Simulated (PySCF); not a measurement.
Isomers of C2H3NO2. All species are isolated molecules in the gas phase. One relaxed conformer stands for each flexible species; it need not be the lowest. Strings in code marks are SMILES.

All values below come from PBE0-D4/def2-TZVP (PySCF). 

| species | HOMO–LUMO gap (eV) | S1 oscillator strength |
|---|---|---|
| `NC(O)=C=O` | (withheld) | 0.001 |
| `O=CNC=O` (O–C–N–C torsion 0°, C–N–C–O torsion 0°) | (withheld) | 0.002 |
| `[H]/N=C/OC=O` (N–C–O–C torsion 180°, C–O–C–O torsion 0°) | 7.28 | 0.000 |
| `C=NC(=O)O` (C–N–C–O torsion 65°, O–C–O–H torsion 0°) | 6.53 | (withheld) |
| `N#COCO` | 9.04 | 0.001 |
| `O=C/N=C/O` (O–C–N–C torsion 34°, N–C–O–H torsion 2°) | 6.37 | 0.001 |

Q: What belongs in the gaps?

A: 
- `NC(O)=C=O`, HOMO–LUMO gap (eV): 5.16
- `O=CNC=O` (O–C–N–C torsion 0°, C–N–C–O torsion 0°), HOMO–LUMO gap (eV): 6.39
- `C=NC(=O)O` (C–N–C–O torsion 65°, O–C–O–H torsion 0°), S1 oscillator strength: 0.001
